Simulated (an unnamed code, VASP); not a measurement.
# WC (Qusongite) in two plane-wave programs, part 2 of 2

Wanted: the spread between two codes on one cell, functional and k mesh.

VASP 6.6.1 and the unnamed code.

So far. Step 3 (unnamed code: single point, r2SCAN): The run ends at a pressure of 1.34 GPa. Step 6 (VASP: band structure, r2SCAN, spin-orbit coupling): The run ends at a pressure of -0.02 GPa.

**7. The unnamed code: band structure, r2SCAN, spin-orbit coupling**

Level of this step: the unnamed code beside VASP: Kohn-Sham DFT, plane waves, r2SCAN, spin-orbit coupling (unnamed code).

The same cell, functional, mesh and smearing now go to the unnamed code, which takes its cutoff from its data sets.

Input file input.yaml:

```yaml
crystal:
  lattice:
    - [2.9065, 0.0, 0.0]
    - [-1.45325, 2.5171028361, 0.0]
    - [0.0, 0.0, 2.8366]
  atoms:
    - { symbol: W, position: [0.0, 0.0, 0.0] }
    - { symbol: C, position: [0.6666666667, 0.3333333333, 0.5] }
hamiltonian:
  xc: r2scan
  pseudopotentials: { kind: paw_fr }
magnetization:
  noncollinear: true
  spin_orbit: true
kpoints:
  mp_grid: { grid: [13, 13, 12] }
  band_path:
    path:
      - [0.0, 0.0, 0.0]
      - [0.13333, 0.0, 0.0]
      - [0.3, 0.0, 0.0]
      - [0.46667, 0.0, 0.0]
      - [0.46667, 0.06667, 0.0]
      - [0.41111, 0.17778, 0.0]
      - [0.35556, 0.28889, 0.0]
      - [0.28889, 0.28889, 0.0]
      - [0.17778, 0.17778, 0.0]
      - [0.06667, 0.06667, 0.0]
      - [0.0, 0.0, 0.03333]
      - [0.0, 0.0, 0.2]
      - [0.0, 0.0, 0.36667]
      - [0.0, 0.0, 0.5]
      - [0.16667, 0.0, 0.5]
      - [0.3, 0.0, 0.5]
      - [0.46667, 0.0, 0.5]
      - [0.46667, 0.06667, 0.5]
      - [0.41111, 0.17778, 0.5]
      - [0.35556, 0.28889, 0.5]
      - [0.28889, 0.28889, 0.5]
      - [0.17778, 0.17778, 0.5]
      - [0.06667, 0.06667, 0.5]
      - [0.5, 0.0, 0.46667]
      - [0.5, 0.0, 0.3]
      - [0.5, 0.0, 0.13333]
      - [0.33333, 0.33333, 0.0]
      - [0.33333, 0.33333, 0.16667]
      - [0.33333, 0.33333, 0.33333]
      - [0.33333, 0.33333, 0.5]
    npoints: 1
scf:
  occupations: { method: fermi_dirac, width: 0.05 }
  n_extra_bands: 14
output:
  forces: true
  stress: true
  eigenvalues: true
```

The run is started by

```sh
$ dft run input.yaml --threads 2 --pin off --max-ram 4608MiB --backend cpu --events-out ev --progress --plain --runs-dir out
```

Numbers of over 12 decimals in the logs are rounded to 6 here.

What it wrote:

```text
[...]
non-collinear run that drives no moment, with spin-orbit: no starting moment large enough to seed its density (crystal.atoms[].spin), no starting occupations that ask for one, no magnetisation constraint and no magnetic field, so the semilocal B_xc is pinned to zero
Crystal: 2 atoms, lattice volume = 20.752 Å³
[...]
k-point 1: bands = [... 14 lower, 17.2249, 17.2249, 20.5163, 20.5163, 23.1815, 23.1815, 23.2814, 23.6893, ... 10 higher]
  k-point 2: bands = [... 14 lower, 17.4453, 17.4453, 20.6952, 20.6952, 22.0836, 22.1922, 22.1922, 22.5879, ... 10 higher]
  k-point 146: bands = [... 14 lower, 18.4832, 18.7152, 19.6494, 19.8457, 25.0577, 25.1370, 27.0730, 27.3227, ... 10 higher]
[key lines of the parts left out:]
SCF converged after 7 iterations
Magnetization: |M| = 0.0000 μB,  M = (+0.0000, +0.0000, +0.0000) μB
Free energy (F): -10625.082064 eV
Fermi energy:    20.511071 eV
P = ⅓ Tr σ = 1.0261 GPa (10.261 kbar)
```

It took 31 s on 2 threads of Arm Neoverse V2, shared host; peak memory 0.59 GiB; 61 s of CPU time.

**8. Differences**

What differs besides the data sets and the points named for the pairs above, as far as they apply: spin-orbit coupling enters by fully relativistic files in the unnamed code and inside the spheres in VASP; the data sets hold 18 valence electrons in the unnamed code (fully relativistic PAW (standard-fr) files) and 10 in VASP. Total energies have different zeros and are not compared.

Compared:

```
      quantity  unnamed  VASP  difference
pressure (GPa)    1.03  -0.02       +1.05
```

Levels from 3 eV below to 2 eV above the Fermi level differ by 33 meV r.m.s. and 87 meV at most; each VASP level is matched to the nearest of the unnamed code, which flatters the figure a little. The unnamed code's pressure holds a Pulay correction of 0.08 GPa; VASP's holds none.

**9. Further runs**

The difference is large enough to ask for its cause, so further runs change the set-up of one program at a time, as the table lists.

```csv
run,difference in pressure (GPa)
as above,1.0
"cores kept as stored, as VASP does",0.80
```

**10. The unnamed code: single point, r2SCAN, spin-orbit coupling**

With cell and atoms fixed, the geometry can't cause a difference; cores, projectors, grids and the points listed under the comparison can.

input.yaml, the sections that differ from step 7:

```yaml
kpoints:
  mp_grid: { grid: [13, 13, 12] }
scf:
  occupations: { method: tetrahedron }
output:
  forces: true
  stress: true
  write_density: true
  write_potential: true
  elf: true
  volumetric_format: npy
# crystal, hamiltonian, magnetization: as in step 7
```

What it wrote:

```text
Warning: output.forces, output.stress, relax.cell or npt_langevin: where a Kohn–Sham band that disperses or a degenerate level is filled in part under the method tetrahedron, the forces or the stress that this run publishes need not agree with its energy (scf.occupations.method in the input reference, under Limitations); prefer a smearing scheme for the forces or the stress
[...]
k-point 1: bands = [... 14 lower, 17.2246, 17.2246, 20.5186, 20.5186, 23.1780, 23.1780, 23.2784, 23.6859, ... 4 higher]
  k-point 2: bands = [... 14 lower, 17.4450, 17.4450, 20.6959, 20.6959, 22.0811, 22.1892, 22.1892, 22.5852, ... 4 higher]
  k-point 146: bands = [... 14 lower, 18.4853, 18.7181, 19.6449, 19.8425, 25.0535, 25.1327, 27.0710, 27.3209, ... 4 higher]
[key lines of the parts left out:]
SCF converged after 7 iterations
Magnetization: |M| = 0.0000 μB,  M = (+0.0000, +0.0000, +0.0000) μB
Free energy (F): -10625.080686 eV
Fermi energy:    20.460508 eV
P = ⅓ Tr σ = 1.1266 GPa (11.266 kbar)
```

Elapsed: 24 s, on 2 threads; peak memory 0.56 GiB; 47 s of CPU time.

The run ends at a pressure of 1.13 GPa.

**11. VASP: single point, r2SCAN, spin-orbit coupling**

The same cell, functional, mesh and smearing now go to VASP, with its own data sets and cutoff.

Input file INCAR:

```
SYSTEM = WC
PREC = Accurate
ENCUT = 520
EDIFF = 1E-06
NELM = 100
ISMEAR = -5
SIGMA = 0.05
LREAL = .FALSE.
ALGO = Normal
METAGGA = R2SCAN
LASPH = .TRUE.
LNONCOLLINEAR = .TRUE.
MAGMOM = 0 0 0 0 0 0
NBANDS = 22
GGA_COMPAT = .FALSE.
LSORBIT = .TRUE.
LMAXMIX = 4
LORBIT = 11
LWAVE = .FALSE.
LCHARG = .FALSE.
KPAR = 2
NEDOS = 2001
```

Input file POSCAR:

```
WC
1.0
    2.9065000000      0.0000000000      0.0000000000
   -1.4532500000      2.5171028361      0.0000000000
    0.0000000000      0.0000000000      2.8366000000
W C
1 1
Direct
    0.0000000000      0.0000000000      0.0000000000
    0.6666666667      0.3333333333      0.5000000000
```

Input file KPOINTS:

```
Automatic mesh
0
Gamma
13 13 12
0 0 0
```

Potentials, in the order of the species: W and C (PBE family, release 64).

The run is started by

```sh
$ mpirun -np 2 vasp_ncl
```

What it wrote:

```text
[... set-up lines as in an earlier step ...]
 entering main loop
       N       E                     dE             d eps       ncg     rms          rms(c)
DAV:   1    -0.604672406737E+01   -0.60467E+01   -0.47784E+03 10788   0.871E+02
DAV:   2    -0.621337236183E+02   -0.56087E+02   -0.52980E+02 12640   0.236E+02
DAV:   3    -0.649114981990E+02   -0.27778E+01   -0.27341E+01 13782   0.440E+01
DAV:   4    -0.649372606680E+02   -0.25762E-01   -0.25780E-01 11716   0.517E+00
[...]
DAV:  11    -0.619140405261E+02   -0.84947E-04   -0.12127E-04 11794   0.974E-02    0.109E-02
DAV:  12    -0.619140389244E+02    0.16016E-05   -0.24853E-06 12872   0.132E-02    0.472E-03
DAV:  13    -0.619140384515E+02    0.47287E-06   -0.25727E-07  7292   0.578E-03
   1 F= -.61914038E+02 E0= -.61914038E+02  d E =0.000000E+00  mag=    -0.0000     0.0000    -0.0000
 -----------------------------------------------------------------------------
|                                                                             |
|           W    W    AA    RRRRR   N    N  II  N    N   GGGG   !!!           |
|           W    W   A  A   R    R  NN   N  II  NN   N  G    G  !!!           |
|           W    W  A    A  R    R  N N  N  II  N N  N  G       !!!           |
|           W WW W  AAAAAA  RRRRR   N  N N  II  N  N N  G  GGG   !            |
|           WW  WW  A    A  R   R   N   NN  II  N   NN  G    G                |
|           W    W  A    A  R    R  N    N  II  N    N   GGGG   !!!           |
|                                                                             |
|     Tetrahedron method does not include variations of the Fermi             |
|     occupations, so forces and stress will be inaccurate. We suggest        |
|     using a different smearing scheme ISMEAR = 1 or 2 for metals in         |
|     relaxations.                                                            |
|                                                                             |
 -----------------------------------------------------------------------------
```

Hardware: 2 MPI ranks of Intel Xeon Platinum 8488C (Sapphire Rapids), shared host.

From OUTCAR (step 11):

```text
  Total        0.0438250      0.0438250     -0.0612007     -0.0000000      0.0000000     -0.0000000
  in kB        3.3834760      3.3834760     -4.7249508     -0.0000000      0.0000000     -0.0000000
  external PRESSURE =       0.6806670 kB  Pullay stress =       0.0000000 kB

 POSITION                                       TOTAL-FORCE (eV/Angst)
 -----------------------------------------------------------------------------------
      0.00000      0.00000      0.00000         0.000000      0.000000      0.000000
      1.45325      0.83903      1.41830        -0.000000      0.000000      0.000000
 -----------------------------------------------------------------------------------
    total drift:                               -0.000000      0.000000      0.000000

  FREE ENERGIE OF THE ION-ELECTRON SYSTEM (eV)
  ---------------------------------------------------
  free  energy   TOTEN  =       -61.9140384515 eV

  energy  without entropy=      -61.9140384515  energy(sigma->0) =      -61.91403845

 magnetization (y)
# of ion       s       p       d       tot
------------------------------------------
    1        0.000   0.000   0.000   0.000
    2        0.000   0.000   0.000   0.000
--------------------------------------------------
tot          0.000   0.000   0.000   0.000

 magnetization (z)
# of ion       s       p       d       tot
------------------------------------------
    1        0.000   0.000   0.000   0.000
    2        0.000  -0.000   0.000  -0.000
--------------------------------------------------
tot          0.000   0.000   0.000   0.000

[... 3 parts as in an earlier step ...]

[... 1 further part left out ...]
[key lines of the parts left out:]
E-fermi :   8.1381
```

With tetrahedra the forces and stress of a metal are not exact derivatives of the energy.

**12. Differences**

The two programs side by side:

```
      quantity  unnamed  VASP  difference
pressure (GPa)    1.13  0.07       +1.06
```

The unnamed code's pressure holds a Pulay correction of 0.08 GPa; VASP's holds none.

**13. Looking for the cause**

The difference is large enough to ask for its cause, so further runs change the set-up of one program at a time, as the table lists.

```
                               run  difference in pressure (GPa)
                          as above                           1.1
cores kept as stored, as VASP does                          0.81
```

The further unnamed-code run took 24 s on 2 threads of Arm Neoverse V2, shared host.

**14. Summary of results**

```
difference in pressure (single point, r2SCAN)                        : 1.2 GPa
difference in pressure (band structure, r2SCAN, spin-orbit coupling) : 1.0 GPa
difference in pressure (single point, r2SCAN, spin-orbit coupling)   : 1.1 GPa
```

In words: The difference in pressure is 1.2 GPa (single point, r2SCAN), beyond the 1 GPa picked in this series as the mark of a large difference. For single point, r2SCAN: no further run halves the difference in pressure; only the unnamed code's side was varied. The all-electron run, which needs no data set, lies 1.3 GPa from VASP and 0.079 GPa from the unnamed code's PAW result, so it sides with the unnamed code. For band structure, r2SCAN, spin-orbit coupling: no further run halves the difference in pressure; only the unnamed code's side was varied. For single point, r2SCAN, spin-orbit coupling: no further run halves the difference in pressure; only the unnamed code's side was varied. 5 further runs on this material are not shown. Differences of this kind measure data sets and numerical settings, not the functional's error against experiment.

[Lines on the potential files, build, host, timing and source positions are cut from VASP's logs without a mark.]

[Logs are printed without paths, hosts, clocks, repeated set-up lines and the standing remarks that a program may print on its own settings, such as how far it seeks lower states.]

[Hosts, paths, dates, database ids (printed as entryN), source tags and the programs' standing remarks are cut or masked in the printed files.]
